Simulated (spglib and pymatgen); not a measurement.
# Ti4P3: one structure

The cell below is in an arbitrary setting: basis, origin, orientation and order of atoms are not standard.

```yaml
crystal:
  lattice:
    - [11.12320, -3.70774, -3.70774]
    - [0.00000, 0.00000, 7.41547]
    - [-7.41547, 0.00000, 0.00000]
  atoms:
    - { symbol: P, position: [0.61704, 0.54190, 0.86005] }
    - { symbol: P, position: [0.86704, 0.91690, 0.61005] }
    - { symbol: P, position: [0.11704, 0.29190, 0.61005] }
    - { symbol: P, position: [0.86704, 0.41690, 0.86005] }
    - { symbol: P, position: [0.36704, 0.79190, 0.23505] }
    - { symbol: P, position: [0.36704, 0.04190, 0.73505] }
    - { symbol: Ti, position: [0.73012, 0.52998, 0.34813] }
    - { symbol: Ti, position: [0.50396, 0.80382, 0.75889] }
    - { symbol: Ti, position: [0.73012, 0.66690, 0.71121] }
    - { symbol: Ti, position: [0.00396, 0.16690, 0.12197] }
    - { symbol: Ti, position: [0.50396, 0.16690, 0.62197] }
    - { symbol: Ti, position: [0.23012, 0.66690, 0.71121] }
    - { symbol: Ti, position: [0.00396, 0.30382, 0.75889] }
    - { symbol: Ti, position: [0.23012, 0.02998, 0.84813] }
```

What is the symmetry of this crystal? Give space group, standard cell and sites.

Cubic, point group -43m, Pearson symbol cI28; the primitive cell holds 14 atoms. Sites, in one of the equivalent choices of origin:

Space group I-43d (No. 220); a = b = c = 7.4155 Å, α = β = γ = 90.00°

```json
[
 {"atom": "Ti", "site": "16c", "symmetry": ".3.", "x": "0.0685", "y": "0.0685", "z": "0.0685"},
 {"atom": "P", "site": "12a", "symmetry": "-4..", "x": "0.0000", "y": "0.2500", "z": "0.3750"}
]
```

Structure: Materials Project mp-567920, relaxed with DFT. Worked out with spglib and pymatgen to 0.01 Å.
